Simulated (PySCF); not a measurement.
Gas-phase reaction: ZnH2 + 2 F2 + 2 HI ⇌ ZnI2 + 4 HF

Computed with PySCF (xtb for GFN2) and rigid-rotor harmonic-oscillator thermochemistry at 1 bar. † marks an energy on the PBE0/def2-TZVP geometry and frequencies; other levels use their own. CCSD(T) freezes the core. All species are closed-shell singlets. I: scalar-relativistic def2 core potential, no spin-orbit coupling. Zn: all electrons, no relativistic terms. ZnH2: computed as isolated molecules; such fragments, hydroxides, amides, oligomers or adducts are transient or little studied in the gas. CCSD(T) isn't extrapolated to the basis-set limit.

CCSD(T)/def2-SVP† gives ΔH°(298 K) = -1270 kJ.

### Question
What do ωB97M-V/def2-TZVP†, PBE/def2-SVP, GFN2-xTB give?

### Answer
ωB97M-V/def2-TZVP†: -1314 kJ; PBE/def2-SVP: -1167 kJ; GFN2-xTB: -824 kJ. For scale, ΔH°(298 K) is -1270 kJ at this level, -1314 kJ at ωB97M-V/def2-TZVP†, and runs from -1442 to -824 kJ over the 18 levels computed.
